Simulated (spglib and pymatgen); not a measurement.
Rb2SbCl6: cubic, a = 10.1903 Å, b = 10.1903 Å, c = 10.1903 Å, α = 90.00°, β = 90.00°, γ = 90.00°.

Problem. Compute d for (3 0 -1) and (-1 1 3) and their interplanar angle.

Solution. d(3 0 -1) = 3.222 Å, d(-1 1 3) = 3.072 Å, angle between normals 124.9°; both lie in the zone [1 -8 3].

Problem. Compute d for (322) and (032) and their interplanar angle.

Solution. d(322) = 2.472 Å, d(032) = 2.826 Å, angle between normals 47.7°; both lie in the zone [-2 -6 9].

Problem. Give the spacings of the planes (021) and (-2 2 1) and the angle between them.

Solution. d(021) = 4.557 Å, d(-2 2 1) = 3.397 Å, angle between normals 41.8°; both lie in the zone [0 -1 2].

Coordinates from mp-1207160 of the Materials Project (computed, not measured). By spglib and pymatgen, symprec 0.01 Å.
